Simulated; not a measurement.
**Do energy and pressure agree? Two volumes of CsCl (P4mm, 2 atoms in the cell)**

```xyz
2
Lattice="4.1406 0.0000 0.0000 0.0000 4.1406 0.0000 0.0000 0.0000 4.1406" Properties=species:S:1:pos:R:3 pbc="T T T"
Cs     0.0000     0.0000     0.0500
Cl     2.0703     2.0703     2.0703
```

Computed with PBE (plane waves, PAW).

Settings: basis.ecutwfc = 74.2 Ry; kpoints.mp_grid.grid = 6 6 6; hamiltonian.xc = pbe; hamiltonian.pseudopotentials = {kind: paw} (the program's default PAW files); scf.occupations.method = fermi_dirac; scf.occupations.width = 0.0015 Ry. This cutoff ends a ladder whose last two steps agree within 1 meV/atom.

The second cell is the first with its lattice scaled by 0.98, at the same fractional positions.

The starting cell has typed, rounded lattice constants, without a prior relaxation at this level. Its lattice was rescaled by up to half a per cent. One atom was moved a little off its site on purpose. The program's pressure includes its estimate of the finite-basis (Pulay) stress.

| cell | volume (Å³/atom) | pressure (GPa) | F less the first cell's (meV/atom) |
|---|---|---|---|
| first | 35.4944 | 0.78 | 0.00 |
| second | 33.4070 | 2.05 | ? |

### Question
Estimate the energy of the second cell from the pressures, and the bulk modulus between the two volumes.

### Answer
With P = −dF/dV, the trapezoid gives ΔF ≈ −(P₁ + P₂)/2 · ΔV = −(1.415 GPa) · (-2.0874 Å³) = 18.44 meV/atom (1 eV/Å³ = 160.22 GPa). The modulus at fixed fractional positions is B = −ΔP/Δln V = 21 GPa, a mean over the interval; zero pressure lies outside it, so this is not the modulus at equilibrium. P(V) is curved, so the trapezoid lies high by about |ΔV|³·B·(1 + B′)/(12·V̄²) = 0.42 meV/atom for an assumed B′ = 4, which leaves 18.02 meV/atom. The runs gave 17.94 meV/atom, a miss of 0.08 meV/atom. Cases were kept where this miss is small, so the page shows the method and is no test of it.

Left out of this page: 15 runs of the series outside the window shown, repeating another row's setting, or not comparable.

Keys are those of the program.
